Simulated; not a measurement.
**Input and output of a self-consistent single point for Co3Ir (P-6m2, 4 atoms in the cell) (unnamed code)**

Computed with PBEsol, default PAW files made with PBE (plane waves; the unnamed code).

The input file:

Input for the unnamed code:
```yaml
# Co3Ir
crystal:
  lattice:
    - [2.608790, 0.000000, 0.000000]
    - [-1.304395, 2.259278, 0.000000]
    - [0.000000, 0.000000, 8.126810]
  atoms:
    - { symbol: Co, position: [0.000000, 0.000000, 0.000000], spin: 3.0 }
    - { symbol: Co, position: [0.666667, 0.333333, 0.761620], spin: 3.0 }
    - { symbol: Co, position: [0.666667, 0.333333, 0.238380], spin: 3.0 }
    - { symbol: Ir, position: [0.000000, 0.000000, 0.500000], spin: 1.0 }
basis:
  ecutwfc: 420.0
kpoints:
  mp_grid: { grid: [14, 14, 4] }
hamiltonian:
  xc: pbesol
  pseudopotentials: { kind: paw }
magnetization:
  spin_polarized: true
scf:
  occupations: { method: cold, width: 0.1 }
output:
  forces: true
  eigenvalues: true
  stress: true
```

Output (repeated stretches shortened):

```
WARN the atoms were moved onto the symmetric positions of the space group found under crystal.symmetry.tolerance 1.0e-5 (fractional …
WARN dft: RAYON_NUM_THREADS=1 ignored (pool sized by the plan → 1); use --threads N
Pseudopotentials: kind: paw
Pseudopotential: Co, paw, valence charge 17
Pseudopotential: Ir, paw, valence charge 17
Crystal: 4 atoms, lattice volume = 47.899 Å³
Basis set: ecut = 420 eV, 981 PW (Γ), exchange–correlation on 36×36×120 points (8 copies of the dense FFT grid, shifted against one another)
Bands: 47, of which v1, the nominal top of the filled ones, is band 34 counted from 1 (33 counted from 0)
Symmetry: 12 space group operations
Space group: P-6m2 (ITA 187), of the structure as read, at distance tolerance 3.6e-5 Å
Magnetic group: BNS 187.209 (UNI 1439), of the structure as read, at distance tolerance 3.6e-5 Å
k-points: 72 of 784 (time reversal used)
PAW frozen core: Co, regenerated for the run's functional, and the local potential with it
PAW frozen core: Ir, regenerated for the run's functional, and the local potential with it
Initial density: superposition of atomic densities (chi_scale 0.1, normalization cell)
Starting moments: Σ|m| = 10 μB on 4 of 4 sites
Initial wavefunctions: pseudopotential atomic-orbital guess
Eigensolver: davidson
Functional: x = pbesol(κ = 0.804, μ = 0.12345679012345678), c = pbesol(β = 0.046)
SCF iter   1: F=—  HF=-27077.668387 eV  |F-HF|=—  |Δ(HF+E_count)|=         —  Δρ=1.53e-1 (↑1.53e-1 ↓6.21e-2)  dr2=5.14e0  dr2_m=4.58e0  M=5.639 μB ∫|m|=5.885 μB  β_m=0.30  ethr=3.10e-3  ⟨swp⟩=6.1  Hψ=23046  notcnv=0  defer=65
Mixer restart at iter 1: flushing history
all-band conjugate gradients solve this SCF's bands
preconditioner: auto → Kerker (q_TF=auto, 2.892 Å⁻¹)
spin=Collinear: Kerker preconditioning applied to the charge; magnetization (m = ρ↑ − ρ↓) channel mixes plain (no charge-response kernel on spin).
SCF iter   2: F=—  HF=-27076.193286 eV  |F-HF|=—  |Δ(HF+E_count)|=    1.48e0  Δρ=8.44e-2 (↑8.44e-2 ↓6.93e-2)  dr2=2.44e0  dr2_m=2.45e0  M=5.492 μB ∫|m|=5.786 μB  β_m=0.52  ethr=3.10e-3  ⟨swp⟩=2.4  Hψ=10719  notcnv=0  defer=730
   [... lines left out ...]
SCF iter  16: F=—  HF=-27077.687588 eV  |F-HF|=—  |Δ(HF+E_count)|=   1.81e-6  S|Δr|=    0.00e0  Δρ=1.40e-4 (↑4.24e-5 ↓1.40e-4)  dr2=1.09e-5  dr2_m=2.36e-6  M=5.222 μB ∫|m|=5.682 μB  β_m=0.69  ethr=1.53e-8  ⟨swp⟩=2.0  Hψ=7814  notcnv=0  defer=780
SCF iter  17: F=—  HF=-27077.687588 eV  |F-HF|=—  |Δ(HF+E_count)|=   2.49e-8  S|Δr|=    0.00e0  Δρ=7.00e-5 (↑3.02e-5 ↓7.00e-5)  dr2=5.02e-6  dr2_m=2.31e-7  M=5.223 μB ∫|m|=5.683 μB  β_m=0.73  ethr=1.53e-8  ⟨swp⟩=1.3  Hψ=6277  notcnv=0  defer=780
SCF iter  18: F=—  HF=-27077.687588 eV  |F-HF|=—  |Δ(HF+E_count)|=   8.75e-8  S|Δr|=    0.00e0  Δρ=3.63e-5 (↑1.73e-5 ↓3.63e-5)  dr2=1.46e-6  dr2_m=5.63e-8  M=5.223 μB ∫|m|=5.683 μB  β_m=0.59  ethr=7.38e-9  ⟨swp⟩=1.0  Hψ=5987  notcnv=0  defer=780
SCF iter  19: F=-27077.687588 eV  HF=-27077.687588 eV  |F-HF|=3.12e-8  |Δ(HF+E_count)|=   4.23e-8  S|Δr|=    0.00e0  Δρ=8.41e-6 (↑2.93e-6 ↓8.41e-6)  dr2=4.03e-8  dr2_m=7.60e-9  M=5.223 μB ∫|m|=5.683 μB  ethr=1.47e-10  ⟨swp⟩=8.8  Hψ=28106  notcnv=0
SCF 1 converged in 19 iterations: F = -27077.687588 eV  dr2 = 4.03e-8
Stability not checked (fill_not_monotonic)
SCF converged after 19 iterations
Magnetization: 5.2235 μB (36.6117 up, 31.3883 down)
Absolute magnetization: 5.6847 μB (∫|ρ↑−ρ↓|, with the PAW one-centre terms)
Spin contamination: 0.1358 ħ² per cell (⟨S²⟩ above its minimum at these occupations)
Per-site moments (μB) at R_I (Å): [(1.757655132195616, 1.0122321124373657), (1.7229599555466815, 1.0122321124373657), (1.7229599555466815, 1.0122321124373657), (0.22998572705322418, 1.0748019054810418)]
Free energy (F): -27077.687588 eV
Harris-Foulkes:  -27077.687588 eV  (|F-HF|=3.12e-8)
Internal energy: -27077.689464 eV  (E = F + TS)
E sigma→0 (E₀):  -27077.688213 eV
Entropy (-TS):   0.001875 eV (0.469 meV/atom)
Fermi energy:    19.998272 eV
--- Per-component energies (eV) ---
  E_band       = -836.708681
  E_kinetic    = 1980.265620
  E_local      = -9868.584305  (includes V_loc(G=0)·N_el)
  E_nonlocal   = 1445.295379
  E_hartree    = 4106.117338
  E_xc         = -738.294806
  E_vxc        = -911.283607  (∫ρ·V_xc dr)
  E_paw        = -13536.404761  (= ΣΔE_a)
  E_vpaw       = -1694.646449  (= ΣTr[D̂ρ^β])
  E_aug_tail   = 0.000235  (compensation charges beyond the density's cutoff)
  E_ewald      = -10466.914707
  E_core_change = 0.830543  (= ΣΔE_core)
  E_smearing   = 0.001875  (= −TS)
  E_closure    = 0.000000  (closes the sum)
  Σ components = -27077.687588   (vs F -27077.687588, Δ=0.00e0)
--- Forces (eV/Å), atoms counted from 1 ---
  atom   1  Co    -0.00000000     0.00000000    -0.00000000
  atom   2  Co     0.00000000    -0.00000000    -0.06532654
  atom   3  Co     0.00000000    -0.00000000     0.06532654
  atom   4  Ir    -0.00000000     0.00000000    -0.00000000
  max |Σ_I F_I| component: 3.18e-17 eV/Å
--- Stress (GPa, compression-positive) ---
       -7.902611       0.000000      -0.000000
        0.000000      -7.902611       0.000000
       -0.000000       0.000000      -6.539265
  P = ⅓ Tr σ = -7.4482 GPa (-74.482 kbar)
  The stress holds the Pulay correction. Without it, at fixed plane waves, as pw.x and ABINIT print it: P = -7.6065 GPa
--- Band table (eV; the first three rows and the last of 144) ---
  k-point 0 ↑: bands = ["-75.7660", "-75.7485", "-75.7186", "-72.6396", "-39.2688", "-39.1744", "-39.0720", "-39.0720", "-39.0476", "-39.0476", "-39.0264", "-39.0264", "-39.0213", "-29.4316", "-29.1139", "-29.1139", "10.0012", "12.2217", "13.5144", [...]
  k-point 1 ↑: bands = ["-75.7659", "-75.7485", "-75.7185", "-72.6396", "-39.2681", "-39.1754", "-39.0720", "-39.0720", "-39.0476", "-39.0476", "-39.0263", "-39.0263", "-39.0209", "-29.4316", "-29.1139", "-29.1139", "10.0632", "12.0400", "13.3468", [...]
  k-point 2 ↑: bands = ["-75.7659", "-75.7486", "-75.7185", "-72.6396", "-39.2675", "-39.1765", "-39.0720", "-39.0720", "-39.0476", "-39.0476", "-39.0263", "-39.0263", "-39.0205", "-29.4317", "-29.1139", "-29.1139", "10.1341", "11.8545", "13.2657", [...]
  k-point 71 ↓: bands = ["-73.6553", "-73.6552", "-73.5917", "-72.4158", "-37.2072", "-37.1785", "-37.1538", "-37.1526", "-37.1224", "-37.1189", "-37.0487", "-37.0239", "-36.9879", "-29.6655", "-29.5292", "-29.0778", "14.8979", "15.2319", "15.6416", [...]
```

The run converged in 19 iterations.

The starting cell comes from a database of computed structures (which also holds hypothetical and non-ambient phases and stackings), without a prior relaxation at this level. Spin-orbit coupling is off. The magnetic order is the one reached from the typed start; others were not searched systematically. With a pressure of about -7 GPa the cell is away from its equilibrium volume at this level. The unnamed code's pressure includes its estimate of the finite-basis (Pulay) stress.

Cost on one core of a shared machine: roughly 60 s.
